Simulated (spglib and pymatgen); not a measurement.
A powder of K$_{3}$Nb$_{3}$(BO$_{6}$)$_{2}$ is hexagonal.

Simulated powder pattern, Cu Kα, λ = 1.54184 Å (kinematic, ideal powder, no thermal factors, no anomalous dispersion; the 18 strongest lines at most, above 1 %, up to 2θ = 90°):

```
2θ (°)  I/Imax (%)
------  ----------
11.43           41
19.86           76
22.42           46
25.23           24
30.12           92
30.54          100
32.31           40
38.21           16
42.06           13
45.76           29
46.93           26
50.34           13
51.43           22
52.60           27
56.01           34
56.77           29
67.62           16
71.26           15
```

Question: Index the lines and give the lattice centring and cell parameters.

Answer: Centring P, a = 8.9432 Å, b = 8.9432 Å, c = 3.9660 Å, α = 90.00°, β = 90.00°, γ = 120.00°. Lines: 11.43° (1 0 -1 0), 19.86° (1 1 -2 0), 22.42° (0001), 25.23° (1 0 -1 1), 30.12° (1 1 -2 1), 30.54° (2 1 -3 0), 32.31° (2 0 -2 1), 38.21° (2 1 -3 1), 42.06° (3 1 -4 0), 45.76° (0002), 46.93° (4 0 -4 0), 50.34° (1 1 -2 2), 51.43° (3 2 -5 0), 52.60° (4 0 -4 1), 56.01° (2 1 -3 2), 56.77° (3 2 -5 1), 67.62° (4 0 -4 2), 71.26° (3 2 -5 2). The structure behind the pattern has space group P-62m (No. 189); the lines alone need not fix it.

Structure: Materials Project mp-15248, relaxed with DFT. (spglib and pymatgen; tolerance 0.01 Å.)
